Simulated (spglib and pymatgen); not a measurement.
# Tm$_{6}$FeBi$_{2}$ in P-62m

Space group P-62m (No. 189); a = 8.1929 Å, b = 8.1929 Å, c = 4.1536 Å, α = 90.00°, β = 90.00°, γ = 120.00°

| atom | site | symmetry | x | y | z |
|---|---|---|---|---|---|
| Tm | 3g | m2m | 0.7665 | 0.7665 | 0.5000 |
| Tm | 3f | m2m | 0.0000 | 0.6103 | 0.0000 |
| Fe | 1a | -62m | 0.0000 | 0.0000 | 0.0000 |
| Bi | 2d | -6.. | 0.3333 | 0.6667 | 0.5000 |

In the conventional cell, repeated periodically, the Bi atom at (0.3333, 0.6667, 0.5000) of the first cell is removed; no atom relaxes.

What space group results, and how do the sites split?

Hexagonal, point group -6 (order 6, from 12), Pearson symbol hP8. Geometry alone; nothing is said of energy. Sites in one of the equivalent settings:

Space group P-6 (No. 174); a = 8.1929 Å, b = 8.1929 Å, c = 4.1536 Å, α = 90.00°, β = 90.00°, γ = 120.00°

| atom | site | symmetry | x | y | z |
|---|---|---|---|---|---|
| Tm | 3k | m.. | 0.7665 | 0.7665 | 0.5000 |
| Tm | 3j | m.. | 0.0000 | 0.6103 | 0.0000 |
| Fe | 1a | -6.. | 0.0000 | 0.0000 | 0.0000 |
| Bi | 1f | -6.. | 0.6667 | 0.3333 | 0.5000 |

Structure: Materials Project mp-1206935, relaxed with DFT. Analysis: spglib and pymatgen, 0.01 Å.
